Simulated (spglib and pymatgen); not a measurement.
SmBi₃ in I4/mmm

Space group I4/mmm (No. 139); a = 4.6522 Å, b = 4.6522 Å, c = 11.3125 Å, α = 90.00°, β = 90.00°, γ = 90.00°

```csv
atom,site,symmetry,x,y,z
Sm,2a,4/mmm,0.0000,0.0000,0.0000
Bi,4d,-4m2,0.0000,0.5000,0.2500
Bi,2b,4/mmm,0.0000,0.0000,0.5000
```

In the conventional cell, repeated periodically, the Bi atom at (0.0000, 0.0000, 0.5000) of the first cell is removed; no atom relaxes.

Q: What space group results, and how do the sites split?

A: Tetragonal, point group 4/mmm (order 16, from 16), Pearson symbol tP7. (No energy is implied.) Sites in one of the equivalent settings:

Space group P4/mmm (No. 123); a = b = 4.652 Å, c = 11.313 Å, α = β = γ = 90.00°

```json
[
 {"atom": "Sm", "site": "1a", "symmetry": "4/mmm", "x": "0.0000", "y": "0.0000", "z": "0.0000"},
 {"atom": "Bi", "site": "4i", "symmetry": "2mm.", "x": "0.0000", "y": "0.5000", "z": "0.2500"},
 {"atom": "Bi", "site": "1c", "symmetry": "4/mmm", "x": "0.5000", "y": "0.5000", "z": "0.0000"},
 {"atom": "Sm", "site": "1d", "symmetry": "4/mmm", "x": "0.5000", "y": "0.5000", "z": "0.5000"}
]
```

Coordinates from mp-972658 of the Materials Project (computed, not measured). By spglib and pymatgen, symprec 0.01 Å.
